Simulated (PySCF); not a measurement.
A structure optimised at PBE-D3(BJ)/def2-SVP, used in a PySCF frequency run:

```
Sn
O 1 2.0146
H 2 0.9786 1 106.81
O 1 2.0146 2 105.13 3 -108.79
H 4 0.9786 1 106.81 2 1.89
O 1 2.0146 2 105.13 3 1.89
H 6 0.9786 1 106.81 2 -108.79
Si 1 2.5808 2 113.52 3 126.55
H 8 1.5010 1 108.43 2 50.16
H 8 1.5010 9 110.50 1 -118.70
H 8 1.5010 9 110.50 10 -122.60
```

### Question
Write its SMILES, formula and point group.

### Answer
[OH][Sn]([OH])([OH])[SiH3], H₆O₃SiSn, C3

### Question
What are its rotational constants (standard atomic weights)?

### Answer
2.7716, 1.5034, 1.5034 GHz
